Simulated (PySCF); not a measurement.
Gas-phase reaction: 3 GeHCl₃ ⇌ 2 GeCl₄ + GeH₃Cl

Energies from PySCF (xtb for GFN2), thermal terms from the rigid-rotor harmonic-oscillator model, ideal gas at 1 bar. † marks an energy on the PBE0/def2-TZVP geometry and frequencies; other levels use their own. 6-31G* has spherical d functions here. All species are closed-shell singlets. Ge: all electrons, no relativistic terms. The harmonic model lacks anharmonicity and excited electronic states, which grow with temperature; levels with a mode under 35 cm⁻¹ are left out.

ΔH° and ΔS° at 298 K: GFN2-xTB 35 kJ, -21 J/K; HF/6-31G* 28 kJ, -28 J/K; HF/def2-TZVP† 26 kJ, -27 J/K; PBE0/def2-QZVP† 22 kJ, -27 J/K; r2SCAN/def2-TZVP† 19 kJ, -27 J/K.

Question: With the heat capacities included, give log10 K (1 bar) at 600, 1200, 1600, 1800, 2500 K from GFN2-xTB, HF/6-31G*, HF/def2-TZVP†, PBE0/def2-QZVP†, r2SCAN/def2-TZVP†.

Answer: 
```tsv
T (K)	GFN2-xTB	HF/6-31G*	HF/def2-TZVP†	PBE0/def2-QZVP†	r2SCAN/def2-TZVP†
600	-4.2	-3.9	-3.6	-3.3	-3.0
1200	-2.7	-2.6	-2.5	-2.3	-2.2
1600	-2.3	-2.3	-2.2	-2.1	-2.0
1800	-2.2	-2.2	-2.1	-2.0	-1.9
2500	-1.9	-2.0	-1.9	-1.8	-1.7
```
